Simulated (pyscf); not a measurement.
`[SiH2][O][SiH3]` [doublet] + `[OH2]` → `[OH][SiH2][O][SiH3]` + `[H]` [doublet], a substitution at O (doublet surface; H–O broken, O–Si formed). Single points on ωB97X-D3(BJ)/def2-SVP structures (PySCF, gas phase). Energies in kcal/mol from the separated reactants.

Small-basis levels: PySCF, no dispersion term, spherical d functions. Open shells are spin-unrestricted. 

Question: Quick B3LYP/LANL2DZ single points give ΔE‡ = 26.4 kcal/mol and ΔE = +3.8 kcal/mol. What does ωB97M-D3(BJ)/def2-TZVP give, and how far is the quick result from it?

Answer: ωB97M-D3(BJ)/def2-TZVP gives ΔE‡ = 19.7 kcal/mol and ΔE = -12.6 kcal/mol. B3LYP/LANL2DZ lies 6.7 kcal/mol over it in the barrier and 16.5 kcal/mol over it in the reaction energy, so on this step it does not hold to within 3.0 kcal/mol. ωB97M-D3(BJ)/def2-TZVP has limits of its own. On the reactant side the descent ends in a complex, 4.9 kcal/mol under the separated species and 23.6 kcal/mol under the saddle at ωB97X-D3(BJ)/def2-TZVP. At the saddle there is also a short H–Si contact that neither side keeps. One saddle was located; it need not be the lowest between these sides. The angle at the attacked O is 48° (front-side attack).
